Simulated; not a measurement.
Ways to break one bond of C1CCCSCC1:

A. C1CCCSCC1 → [CH]1CCCCSC1 + H atom
B. C1CCCSCC1 → [CH]1CCCSCC1 + H atom
C. C1CCCSCC1 → [CH]1CCCCCS1 + H atom

Quantity: bond dissociation energy (enthalpy at 298 K, with B3LYP-D3(BJ) rigid-rotor harmonic-oscillator terms), kJ/mol. Each molecule is optimised on its own at B3LYP-D3(BJ)/def2-TZVP, one conformer each, not searched for the lowest. Frequencies are from the program. Correlated levels leave the core frozen unless marked. Open shells are spin-unrestricted. No spin-orbit coupling. Non-relativistic. Basis-set limits of correlation are two-point, X^-3; Hartree-Fock from the larger set. The bracket is a focal-point correction in the basis named.

Rank them by bond dissociation energy at RI-MP2/CBS(cc-pV(T+d)Z,cc-pV(Q+d)Z)+[CCSD(T)-MP2]/cc-pV(T+d)Z, lowest first.

C (387.0 kJ/mol), B (406.6 kJ/mol), A (411.1 kJ/mol)
